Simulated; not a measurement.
# A short convergence ladder for Li2S (I4mm, 3 atoms in the cell)

```yaml
crystal:
  lattice:
    - [0.00000, 2.84570, 2.84570]
    - [2.84570, 0.00000, 2.84570]
    - [2.84570, 2.84570, 0.00000]
  atoms:
    - { symbol: Li, position: [0.25000, 0.25000, 0.25000] }
    - { symbol: Li, position: [0.75000, 0.75000, 0.75000] }
    - { symbol: S, position: [0.00878, 0.00878, 0.99122] }
```

Base method: LDA (PW92), default PAW files made with PBE (plane waves).

Base settings: basis.ecutwfc = 30.9 Ry; kpoints.mp_grid.grid = 8 8 8; hamiltonian.xc = lda; hamiltonian.pseudopotentials = {kind: paw} (the program's default PAW files); scf.occupations.method = fermi_dirac; scf.occupations.width = 0.0007 Ry.

**The width of Fermi-Dirac smearing**

The mesh stays at the base's, so the ladder's end is converged at best in this setting alone.

Only quantities that move along the ladder and can be compared are tabulated.

| scf.occupations.width | free energy less the last step's (meV/atom) | pressure (GPa) | largest difference of a force vector from the last step's (eV/Å) |
|---|---|---|---|
| 0.0735 Ry | -121.61 | -0.89 | 0.011 |
| 0.0367 Ry | -4.28 | -2.57 | 0.000 |
| 0.0147 Ry | 0.00 | -2.64 | 0.000 |
| 0.0073 Ry | 0.00 | -2.64 | 0.000 |
| 0.0015 Ry | 0.00 | -2.64 | 0.000 |

Widest scf.occupations.width that holds the free energy within 1 meV/atom of the last step, with all finer ones: 0.0147 Ry; the step before is off by 4.3 meV/atom.

Widest scf.occupations.width that holds the pressure within 0.2 GPa of the last step, with all finer ones: 0.0367 Ry; the step before is off by 1.8 GPa.

Widest scf.occupations.width that holds the forces within 0.01 eV/Å of the last step, with all finer ones: 0.0367 Ry; the step before is off by 0.011 eV/Å.

On the base run: the starting cell has typed, rounded lattice constants, without a prior relaxation at this level. Its lattice was rescaled by up to half a per cent. One atom was moved a little off its site on purpose. The program's pressure includes its estimate of the finite-basis (Pulay) stress.

Keys are those of the program.
